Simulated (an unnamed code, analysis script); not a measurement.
# Stoner picture of LaFeO3, part 2 of 2

Wanted: E(M), the field that holds each moment, and the spin susceptibility of LaFeO3.

unnamed code; PBE with U = 4.5 eV on Fe d (ortho-atomic projectors), PAW set soft_1.

So far. Step 2 (Starting state): The run ends ferromagnetic, with a net moment of 5 μB a cell. With one Fe atom carrying the moment, parallel order of its images is forced by the cell, not found. Step 3 (Without spin): The free collinear run lies 1568 meV below it.

The database entry behind the starting cell is an old determination (1943), so it need not match the best structure at ambient conditions.

## Step 4: Total moment fixed at 0.364 μB

Level of this step: unnamed-code DFT, collinear, total moment fixed by two Fermi levels; PBE+U, PAW set soft_1; PAW set soft_1 (unnamed code).

Two Fermi levels, one a spin, hold the total moment exactly, which reaches states that a free run would leave.

input.yaml

```yaml
crystal:
  lattice:
    - [3.89, 0.0, 0.0]
    - [0.0, 3.89, 0.0]
    - [0.0, 0.0, 3.89]
  atoms:
    - { symbol: La, position: [0.0, 0.0, 0.0] }
    - { symbol: Fe, position: [0.5, 0.5, 0.5], spin: 0.364 }
    - { symbol: O, position: [0.5, 0.5, 0.0] }
    - { symbol: O, position: [0.0, 0.5, 0.5] }
    - { symbol: O, position: [0.5, 0.0, 0.5] }
magnetization:
  spin_polarized: true
  initial_magnetization: 0.364
  spin_locking: { lock_magnetization: hard }
kpoints:
  mp_grid: { grid: [5, 5, 5] }
hamiltonian:
  xc: pbe
  hubbard:
    projectors: ortho-atomic
    sites: [{ species: Fe, l: d, u_eff: 4.5 }]
  pseudopotentials: { kind: paw, paw: { folder: soft_1 } }
scf:
  occupations: { method: fermi_dirac, width: 0.02 }
  max_iter: 120
  convergence: { dr2_threshold: 1.0e-08 }
basis:
  ecutwfc: 420.0
```

Launch:

```
$ dft run input.yaml --threads 1 --pin off --max-ram 2560MiB --backend cpu --events-out ev --progress --plain --runs-dir out
```

Numbers of over 12 decimals in the logs are rounded to 6 here.

What it wrote:

```text
Engine: dft, aarch64-unknown-linux-gnu
Pseudopotentials: kind: paw
Pseudopotential: La, paw, valence charge 11, recommended cutoff 420 eV (normal), soft_1/La.paw
Pseudopotential: Fe, paw, valence charge 16, recommended cutoff 420 eV (normal), soft_1/Fe.paw
Pseudopotential: O, paw, valence charge 6, recommended cutoff 420 eV (normal), soft_1/O.paw
Functional definition: PBE
  parameter kappa = 0.804
  parameter beta = 0.066725
  exchange = pbe_x(kappa = kappa, mu = beta*pi^2/3)
  correlation = pbe_c(beta = beta)
Crystal: 5 atoms, lattice volume = 58.864 Å³
Basis set: ecut = 420 eV, 1189 PW (Γ)
Bands: 28, of which v1, the nominal top of the filled ones, is band 23 counted from 1 (22 counted from 0)
Symmetry: 48 space group operations
Space group: Pm-3m (ITA 221), of the structure as read, at distance tolerance 3.9e-5 Å
Magnetic group: BNS 221.92 (UNI 1594), of the structure as read, at distance tolerance 3.9e-5 Å
k-points: 10 of 125
Non-local potential: La, projectors of the file, l = 0: 3, l = 1: 2, l = 2: 2, l = 3: 3
Non-local potential: Fe, projectors of the file, l = 0: 3, l = 1: 2, l = 2: 3, l = 3: 1
Non-local potential: O, projectors of the file, l = 0: 2, l = 1: 2, l = 2: 1
PAW form: soft (Blöchl's): semilocal exchange-correlation on the pseudo side does not see the compensation charge
PAW one-centre angular grid: La, 590 points (default); XC on 64 Gauss nodes
PAW one-centre angular grid: Fe, 590 points (default); XC on 64 Gauss nodes
PAW one-centre angular grid: O, 110 points (default); XC on 64 Gauss nodes
Initial density: superposition of atomic densities (chi_scale 0.1, normalization cell, long waves kept (reshape's long-wave potential 0.00 eV rms))
Starting moments: Σ|m| = 0.364 μB on 1 of 5 sites
Initial wavefunctions: pseudopotential atomic-orbital guess
Functional: x = pbe(κ = 0.804, μ = 0.219515), c = pbe(β = 0.066725)
SCF iter   1: F=—  HF=-12433.281329 eV  |F-HF|=—  |Δ(HF+E_count)|=         —  Δρ=1.04e-1 (↑1.04e-1 ↓9.11e-2)  dr2=2.07e1  dr2_m=3.04e-2  M=0.364 μB ∫|m|=0.509 μB  β_m=0.30  ethr=3.10e-3  ⟨swp⟩=4.2  Hψ=1947  notcnv=0
preconditioner: auto → Kerker (q_TF=auto, 2.609 Å⁻¹)  [metal: Δε(μ)=0.003 eV  Ē_g=9.173 eV  σ=0.020 eV  W_gap=0.04  n_scr=18 (ndim 8)  ℏωp=28.6 eV  f_vac=0.000  D(μ)=16.81/eV (n_scr^D=364)]
spin=Collinear: Kerker preconditioning applied to the charge; magnetization (m = ρ↑ − ρ↓) channel mixes plain (no charge-response kernel on spin).
SCF iter   2: F=—  HF=-12432.508550 eV  |F-HF|=—  |Δ(HF+E_count)|=   7.73e-1  Δρ=5.38e-2 (↑5.38e-2 ↓5.38e-2)  dr2=3.85e0  dr2_m=7.17e-3  M=0.364 μB ∫|m|=0.480 μB  β_m=0.26  ethr=3.10e-3  ⟨swp⟩=3.2  Hψ=1410  notcnv=0
[...]
spin=Collinear: Resta preconditioning applied to the charge; magnetization (m = ρ↑ − ρ↓) channel mixes plain (no charge-response kernel on spin).
[...]
SCF 5 converged in 2 iterations: F = -12433.723426 eV  dr2 = 8.15e-11
Symmetry: 4 space group operations
k-points: 39 of 125
[...]
spin=Collinear: Resta preconditioning applied to the charge; magnetization (m = ρ↑ − ρ↓) channel mixes plain (no charge-response kernel on spin).
[...]
spin=Collinear: Kerker preconditioning applied to the charge; magnetization (m = ρ↑ − ρ↓) channel mixes plain (no charge-response kernel on spin).
[...]
SCF converged after 2 iterations
Stability checked in part: among states of this total moment the SCF's own minimisation did not find this state unstable. No probe was made; neither looks for a lower state of another moment (fixed_total_moment; see scf.lower_state_search)
Magnetization: 0.3640 μB (22.6820 up, 22.3180 down)
Absolute magnetization: 0.8058 μB (∫|ρ↑−ρ↓|, with the PAW one-centre terms)
Spin contamination: 0.3227 ħ² per cell (⟨S²⟩ above its minimum at these occupations)
Per-site moments (μB) at R_I (Å): [(-0.00128381, 1.134641), (0.359904, 0.802313), (0.011623, 0.802313), (-0.088610, 0.802313), (0.047907, 0.802313)]
Free energy (F): -12433.723426 eV
Harris-Foulkes:  -12433.723426 eV  (|F-HF|=4.00e-11)
Internal energy: -12433.718854 eV  (E = F + TS)
E sigma→0 (E₀):  -12433.721140 eV
Entropy (-TS):   -0.004572 eV (-0.914 meV/atom)
Fermi energy:    12.841866 (↑ 12.376802, ↓ 13.306931) eV
--- Per-component energies (eV) ---
  E_band       = -250.524680
  E_kinetic    = 1014.873775
  E_local      = -4096.417973  (includes V_loc(G=0)·N_el)
  E_nonlocal   = 532.572943
  E_hartree    = 1693.725472
  E_xc         = -467.770560
  E_vxc        = -560.601803  (∫ρ·V_xc dr)
  E_hubbard    = 2.829340  (on-site DFT+U / exact-exchange correction)
  E_vhub       = -8.714803  (the Hubbard potential's part of the band-sum identity)
  E_paw        = -7282.022333  (= ΣΔE_a)
  E_vpaw       = -519.688431  (= ΣTr[D̂ρ^β])
  E_aug_tail   = 0.000945  (compensation charges beyond the density's cutoff)
  E_ewald      = -3831.510463
  E_smearing   = -0.004572  (= −TS)
  E_closure    = -0.000000  (closes the sum)
  Σ components = -12433.723426   (vs F -12433.723426, Δ=0.00e0)
--- Band table (eV; the first three rows and the last of 54) ---
  k-point 0 ↑: bands = [... 19 lower, 10.5036, 11.5690, 11.5955, 11.6660, 13.5261, 14.0076, 15.2320, 15.3020, ... 1 higher]
  k-point 1 ↑: bands = [... 19 lower, 10.6618, 11.0905, 11.5237, 11.8781, 13.9623, 14.3848, 15.6193, 15.7162, ... 1 higher]
  k-point 2 ↑: bands = [... 19 lower, 10.9565, 11.0448, 11.5201, 12.3966, 13.9844, 15.0982, 15.8072, 15.9809, ... 1 higher]
  k-point 26 ↓: bands = [... 19 lower, 11.5772, 12.0357, 12.3615, 14.0567, 15.8766, 15.8899, 15.9075, 16.0590, ... 1 higher]
Occupation matrices written to <dir>
Error: SIGTERM received: cancelled ahead of the end of the searches for a lower state and the checks behind the self-consistent cycle: the result that stood is reported, with what was made of it, and may lie above the state on which the run would have ended. Run again (if it sets checkpoint.write, name a new directory there), the deck makes the searches and checks
```

Wall time 2.6 min (1 thread of Arm Neoverse V1, shared host); peak memory 0.62 GiB.

The run was cut off at the time left to it in the session, and no result is taken from it.

## Step 5: Total moment fixed at 0.727 μB

Edit input.yaml of step 4 so:

```diff
@@ -7,3 +7,3 @@
     - { symbol: La, position: [0.0, 0.0, 0.0] }
-    - { symbol: Fe, position: [0.5, 0.5, 0.5], spin: 0.364 }
+    - { symbol: Fe, position: [0.5, 0.5, 0.5], spin: 0.727 }
     - { symbol: O, position: [0.5, 0.5, 0.0] }
@@ -13,3 +13,3 @@
   spin_polarized: true
-  initial_magnetization: 0.364
+  initial_magnetization: 0.727
   spin_locking: { lock_magnetization: hard }
```

What it wrote:

```text
Engine: dft, aarch64-unknown-linux-gnu
Pseudopotentials: kind: paw
Pseudopotential: La, paw, valence charge 11, recommended cutoff 420 eV (normal), soft_1/La.paw
Pseudopotential: Fe, paw, valence charge 16, recommended cutoff 420 eV (normal), soft_1/Fe.paw
Pseudopotential: O, paw, valence charge 6, recommended cutoff 420 eV (normal), soft_1/O.paw
Functional definition: PBE
[...]
Occupation matrices written to <dir>
Error: SIGTERM received: cancelled ahead of the end of the searches for a lower state and the checks behind the self-consistent cycle: the result that stood is reported, with what was made of it, and may lie above the state on which the run would have ended. Run again (if it sets checkpoint.write, name a new directory there), the deck makes the searches and checks
[key lines of the parts left out:]
SCF converged after 2 iterations
Magnetization: 0.7270 μB (22.8635 up, 22.1365 down)
Free energy (F): -12434.100581 eV
Fermi energy:    12.915567 (↑ 12.054268, ↓ 13.776866) eV
```

Run time: 2.6 min. Hardware: 1 thread; peak memory 0.81 GiB.

The run was cut off at the time left to it in the session, and no result is taken from it.

## Step 6: Total moment fixed at 1.091 μB

Edit input.yaml of step 5 so:

```diff
@@ -7,3 +7,3 @@
     - { symbol: La, position: [0.0, 0.0, 0.0] }
-    - { symbol: Fe, position: [0.5, 0.5, 0.5], spin: 0.727 }
+    - { symbol: Fe, position: [0.5, 0.5, 0.5], spin: 1.091 }
     - { symbol: O, position: [0.5, 0.5, 0.0] }
@@ -13,3 +13,3 @@
   spin_polarized: true
-  initial_magnetization: 0.727
+  initial_magnetization: 1.091
   spin_locking: { lock_magnetization: hard }
```

What it wrote:

```text
Engine: dft, aarch64-unknown-linux-gnu
Pseudopotentials: kind: paw
Pseudopotential: La, paw, valence charge 11, recommended cutoff 420 eV (normal), soft_1/La.paw
Pseudopotential: Fe, paw, valence charge 16, recommended cutoff 420 eV (normal), soft_1/Fe.paw
Pseudopotential: O, paw, valence charge 6, recommended cutoff 420 eV (normal), soft_1/O.paw
Functional definition: PBE
[...]
Occupation matrices written to <dir>
Error: SIGTERM received: cancelled ahead of the end of the searches for a lower state and the checks behind the self-consistent cycle: the result that stood is reported, with what was made of it, and may lie above the state on which the run would have ended. Run again (if it sets checkpoint.write, name a new directory there), the deck makes the searches and checks
[key lines of the parts left out:]
SCF converged after 2 iterations
Magnetization: 1.0910 μB (23.0455 up, 21.9545 down)
Free energy (F): -12434.342750 eV
Fermi energy:    12.827916 (↑ 13.126621, ↓ 12.529210) eV
```

Wall time 2.6 min (1 thread); peak memory 0.84 GiB.

The run was cut off at the time left to it in the session, and no result is taken from it.

## Step 7: Total moment fixed at 1.455 μB

Edit input.yaml of step 6 so:

```diff
@@ -7,3 +7,3 @@
     - { symbol: La, position: [0.0, 0.0, 0.0] }
-    - { symbol: Fe, position: [0.5, 0.5, 0.5], spin: 1.091 }
+    - { symbol: Fe, position: [0.5, 0.5, 0.5], spin: 1.455 }
     - { symbol: O, position: [0.5, 0.5, 0.0] }
@@ -13,3 +13,3 @@
   spin_polarized: true
-  initial_magnetization: 1.091
+  initial_magnetization: 1.455
   spin_locking: { lock_magnetization: hard }
```

What it wrote:

```text
Engine: dft, aarch64-unknown-linux-gnu
Pseudopotentials: kind: paw
Pseudopotential: La, paw, valence charge 11, recommended cutoff 420 eV (normal), soft_1/La.paw
Pseudopotential: Fe, paw, valence charge 16, recommended cutoff 420 eV (normal), soft_1/Fe.paw
Pseudopotential: O, paw, valence charge 6, recommended cutoff 420 eV (normal), soft_1/O.paw
Functional definition: PBE
[...]
Occupation matrices written to <dir>
Error: SIGTERM received: cancelled ahead of the end of the searches for a lower state and the checks behind the self-consistent cycle: the result that stood is reported, with what was made of it, and may lie above the state on which the run would have ended. Run again (if it sets checkpoint.write, name a new directory there), the deck makes the searches and checks
[key lines of the parts left out:]
SCF converged after 3 iterations
Magnetization: 1.4550 μB (23.2275 up, 21.7725 down)
Free energy (F): -12434.229084 eV
Fermi energy:    12.903243 (↑ 13.168897, ↓ 12.637589) eV
```

Wall time 2.7 min (1 thread); peak memory 0.65 GiB.

The run was cut off at the time left to it in the session, and no result is taken from it.

## Step 8: Total moment fixed at 1.818 μB

Edit input.yaml of step 7 so:

```diff
@@ -7,3 +7,3 @@
     - { symbol: La, position: [0.0, 0.0, 0.0] }
-    - { symbol: Fe, position: [0.5, 0.5, 0.5], spin: 1.455 }
+    - { symbol: Fe, position: [0.5, 0.5, 0.5], spin: 1.818 }
     - { symbol: O, position: [0.5, 0.5, 0.0] }
@@ -13,3 +13,3 @@
   spin_polarized: true
-  initial_magnetization: 1.455
+  initial_magnetization: 1.818
   spin_locking: { lock_magnetization: hard }
```

What it wrote:

```text
[...]
Crystal: 5 atoms, lattice volume = 58.864 Å³
Basis set: ecut = 420 eV, 1189 PW (Γ)
Bands: 29, of which v1, the nominal top of the filled ones, is band 23 counted from 1 (22 counted from 0)
Symmetry: 48 space group operations
[...]
k-points: 10 of 125
[...]
Starting moments: Σ|m| = 1.818 μB on 1 of 5 sites
[...]
k-point 1 ↑: bands = [... 19 lower, 10.7119, 10.7204, 11.6084, 11.6341, 12.2567, 13.2886, 15.6143, 15.7424, ... 2 higher]
  k-point 2 ↑: bands = [... 19 lower, 10.9500, 10.9689, 11.6459, 11.7368, 12.3471, 14.0499, 15.7939, 16.0085, ... 2 higher]
  k-point 38 ↓: bands = [... 19 lower, 10.8700, 12.4730, 13.1600, 15.7654, 15.9519, 15.9786, 16.0454, 16.0801, ... 2 higher]
Occupation matrices written to <dir>
[key lines of the parts left out:]
SCF converged after 2 iterations
Magnetization: 1.8180 μB (23.4090 up, 21.5910 down)
Free energy (F): -12434.278031 eV
Fermi energy:    13.300797 (↑ 13.189068, ↓ 13.412527) eV
```

Elapsed: 2 min, on 1 thread; peak memory 0.64 GiB.

The energy is -937 meV from the state without spin, and the largest site carries 1.73 μB.

## Step 9: Total moment fixed at 2.182 μB

Edit input.yaml of step 8 so:

```diff
@@ -7,3 +7,3 @@
     - { symbol: La, position: [0.0, 0.0, 0.0] }
-    - { symbol: Fe, position: [0.5, 0.5, 0.5], spin: 1.818 }
+    - { symbol: Fe, position: [0.5, 0.5, 0.5], spin: 2.182 }
     - { symbol: O, position: [0.5, 0.5, 0.0] }
@@ -13,3 +13,3 @@
   spin_polarized: true
-  initial_magnetization: 1.818
+  initial_magnetization: 2.182
   spin_locking: { lock_magnetization: hard }
```

What it wrote:

```text
Engine: dft, aarch64-unknown-linux-gnu
Pseudopotentials: kind: paw
Pseudopotential: La, paw, valence charge 11, recommended cutoff 420 eV (normal), soft_1/La.paw
Pseudopotential: Fe, paw, valence charge 16, recommended cutoff 420 eV (normal), soft_1/Fe.paw
Pseudopotential: O, paw, valence charge 6, recommended cutoff 420 eV (normal), soft_1/O.paw
Functional definition: PBE
[...]
Occupation matrices written to <dir>
Error: SIGTERM received: cancelled ahead of the end of the searches for a lower state and the checks behind the self-consistent cycle: the result that stood is reported, with what was made of it, and may lie above the state on which the run would have ended. Run again (if it sets checkpoint.write, name a new directory there), the deck makes the searches and checks
[key lines of the parts left out:]
SCF converged after 2 iterations
Magnetization: 2.1820 μB (23.5910 up, 21.4090 down)
Free energy (F): -12434.344904 eV
Fermi energy:    13.658817 (↑ 13.275944, ↓ 14.041690) eV
```

The job ended after 2.5 min (1 thread; peak memory 0.55 GiB).

The run was cut off at the time left to it in the session, and no result is taken from it.

## Step 10: Total moment fixed at 2.545 μB

Edit input.yaml of step 9 so:

```diff
@@ -7,3 +7,3 @@
     - { symbol: La, position: [0.0, 0.0, 0.0] }
-    - { symbol: Fe, position: [0.5, 0.5, 0.5], spin: 2.182 }
+    - { symbol: Fe, position: [0.5, 0.5, 0.5], spin: 2.545 }
     - { symbol: O, position: [0.5, 0.5, 0.0] }
@@ -13,3 +13,3 @@
   spin_polarized: true
-  initial_magnetization: 2.182
+  initial_magnetization: 2.545
   spin_locking: { lock_magnetization: hard }
```

What it wrote:

```text
Engine: dft, aarch64-unknown-linux-gnu
Pseudopotentials: kind: paw
Pseudopotential: La, paw, valence charge 11, recommended cutoff 420 eV (normal), soft_1/La.paw
Pseudopotential: Fe, paw, valence charge 16, recommended cutoff 420 eV (normal), soft_1/Fe.paw
Pseudopotential: O, paw, valence charge 6, recommended cutoff 420 eV (normal), soft_1/O.paw
Functional definition: PBE
[...]
E_closure    = -0.000000  (closes the sum)
  Σ components = -12433.855349   (vs F -12433.855349, Δ=0.00e0)
Occupation matrices written to <dir>
Error: SIGTERM received: cancelled ahead of the end of the searches for a lower state and the checks behind the self-consistent cycle: the result that stood is reported, with what was made of it, and may lie above the state on which the run would have ended. Run again (if it sets checkpoint.write, name a new directory there), the deck makes the searches and checks
[key lines of the parts left out:]
SCF converged after 12 iterations
Magnetization: 2.5450 μB (23.7725 up, 21.2275 down)
Free energy (F): -12433.855349 eV
Fermi energy:    13.859998 (↑ 13.335262, ↓ 14.384735) eV
```

Wall time 2.5 min (1 thread); peak memory 0.64 GiB.

The run was cut off at the time left to it in the session, and no result is taken from it.

[Logs and program files are shortened in this print: banners, set-up blocks, solver, clock and traceback lines can be left out without a mark of their own.]

[Logs are printed without paths, hosts, clocks, repeated set-up lines and the standing remarks that a program may print on its own settings, such as how far it seeks lower states.]

[Hosts, paths, dates, database ids (printed as entryN), source tags and the programs' standing remarks are cut or masked in the printed files.]
